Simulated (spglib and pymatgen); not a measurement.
Space group Pnma (No. 62); a = 5.7302 Å, b = 8.1351 Å, c = 5.7267 Å, α = β = γ = 90.00°

```
atom  site  symmetry       x       y       z
----  ----  --------  ------  ------  ------
Sr      4c       .m.  0.0174  0.2500  0.9996
Nb      4b        -1  0.0000  0.0000  0.5000
O       8d         1  0.2191  0.5190  0.2189
O       4c       .m.  0.4944  0.2500  0.0376
```

The cell is strained by +2 % along [001]; perpendicular directions and fractional coordinates are kept.

Task: What space group results, and how do the sites split?

Result: Orthorhombic, point group mmm (order 8, from 8), Pearson symbol oP20. Sites in one of the equivalent settings:

Space group Pnma (No. 62); a = 5.730 Å, b = 8.135 Å, c = 5.841 Å, α = β = γ = 90.00°

```json
[
 {"atom": "Sr", "site": "4c", "symmetry": ".m.", "x": "0.0174", "y": "0.2500", "z": "0.9996"},
 {"atom": "Nb", "site": "4b", "symmetry": "-1", "x": "0.0000", "y": "0.0000", "z": "0.5000"},
 {"atom": "O", "site": "8d", "symmetry": "1", "x": "0.2191", "y": "0.5190", "z": "0.2189"},
 {"atom": "O", "site": "4c", "symmetry": ".m.", "x": "0.4944", "y": "0.2500", "z": "0.0376"}
]
```

Coordinates from mp-10339 of the Materials Project (computed, not measured). (spglib and pymatgen; tolerance 0.01 Å.)
